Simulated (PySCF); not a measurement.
FH5O2Si2, SMILES O[Si@@H](F)O[SiH3]. Atoms are numbered in the order given.

```xyz
10

O      1.8171    -0.1417    -1.3904
Si     0.2884    -0.4700    -0.8908
F      0.2681    -1.8097     0.0279
O     -0.3031     0.7371     0.0523
Si    -1.1607     1.0764     1.4425
H      2.4561     0.1739    -0.7402
H     -0.5301    -0.7018    -2.0873
H     -2.3894     0.2363     1.5108
H     -1.5362     2.5143     1.4074
H     -0.3141     0.8109     2.6393
```
Charge 0, spin multiplicity 1.

The structure is a stationary point at B3LYP-D3(BJ)/def2-SVP. The structure was generated by enumeration; whether it is a known compound was not checked. Other conformers were not sampled.

All values below come from PBE/def2-TZVP (PySCF).

ESP charges are fitted to the potential on shells at 1.4 to 2.0 van der Waals radii. Atomic charges (e):

| atom | ESP fit | Löwdin | Mulliken | meta-Löwdin |
|---|---|---|---|---|
| O1 | -0.65 | ___ | -0.47 | -0.72 |
| Si2 | 0.80 | ___ | 0.60 | 1.36 |
| F3 | -0.29 | 0.01 | -0.29 | -0.49 |
| O4 | -0.39 | ___ | -0.31 | -0.80 |
| Si5 | 0.31 | 0.15 | 0.26 | 0.70 |
| H6 | 0.44 | ___ | 0.32 | 0.36 |
| H7 | -0.07 | -0.04 | -0.04 | -0.12 |
| H8 | -0.05 | -0.04 | -0.03 | -0.10 |
| H9 | -0.05 | -0.04 | -0.03 | -0.09 |
| H10 | -0.05 | -0.04 | -0.03 | -0.10 |

Question: Some entries are withheld; supply them. (Estimate from the structure and the level; the computed values follow.)

Answer: 
- O1, Löwdin: -0.08
- Si2, Löwdin: -0.12
- O4, Löwdin: 0.02
- H6, Löwdin: 0.18

Computed Mayer and Wiberg (Löwdin basis) orders of the bonds:
| bond | Mayer | Wiberg |
|---|---|---|
| O1–Si2 | 1.30 | 1.74 |
| Si2–F3 | 1.13 | 1.71 |
| Si2–O4 | 1.18 | 1.60 |
| O4–Si5 | 1.14 | 1.57 |
| O1–H6 | 0.87 | 1.01 |
| Si2–H7 | 0.94 | 0.91 |
| Si5–H8 | 0.94 | 0.97 |
| Si5–H9 | 0.94 | 0.97 |
| Si5–H10 | 0.93 | 0.97 |
